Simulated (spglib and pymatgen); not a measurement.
Sr11In7 structure problem

Space group Fm-3m (No. 225); a = 17.823 Å, b = 17.823 Å, c = 17.823 Å, α = 90.00°, β = 90.00°, γ = 90.00°

```csv
atom,site,symmetry,x,y,z
Sr,48h,m.m2,0.0000,0.1676,0.1676
Sr,32f,.3m,0.3705,0.3705,0.3705
Sr,4b,m-3m,0.5000,0.5000,0.5000
Sr,4a,m-3m,0.0000,0.0000,0.0000
In,24e,4m.m,0.0000,0.0000,0.2808
In,32f,.3m,0.1901,0.1901,0.1901
```

Problem. Compute the powder pattern for Cu Kα radiation (λ = 1.54184 Å).

Solution. Simulated powder pattern, Cu Kα, λ = 1.54184 Å (kinematic, ideal powder, no thermal factors, no anomalous dispersion; the 30 strongest lines at most, above 1 %, up to 2θ = 90°):

```csv
2θ (°),I/Imax (%),hkl
9.93,18,(200)
14.05,8.0,(220)
17.23,24,(222)
25.98,41,(333)+(511)
28.33,49,(440)
29.65,100,(531)
30.08,96,(600)+(442)
32.95,49,(533)
38.81,52,(553)+(731)
41.79,9.6,(820)+(644)
43.06,36,(660)+(822)
44.00,7.9,(751)+(555)
46.42,11,(911)+(753)
46.71,8.5,(842)
50.15,30,(844)
50.98,12,(933)+(755)
53.16,14,(951)+(773)
53.42,8.3,(666)+(10 2 2)
57.33,16,(775)+(11 1 1)
58.60,13,(880)
59.35,22,(955)+(11 3 1)
61.32,16,(11 3 3)+(973)
68.20,8.4,(10 8 2)
68.89,18,(11 7 1)+(11 5 5)
70.95,12,(10 8 4)+(12 6 0)
78.94,7.5,(14 4 2)+(12 6 6)
79.60,14,(11 7 7)+(13 5 5)
81.34,8.7,(11 9 5)+(13 7 3)
81.55,9.4,(14 4 4)+(10 8 8)
84.79,8.2,(15 3 3)+(13 7 5)
```

The structure is the DFT-relaxed one (GGA, GGA+U or r2SCAN) of Materials Project entry mp-642322. Analysis: spglib and pymatgen, 0.01 Å.
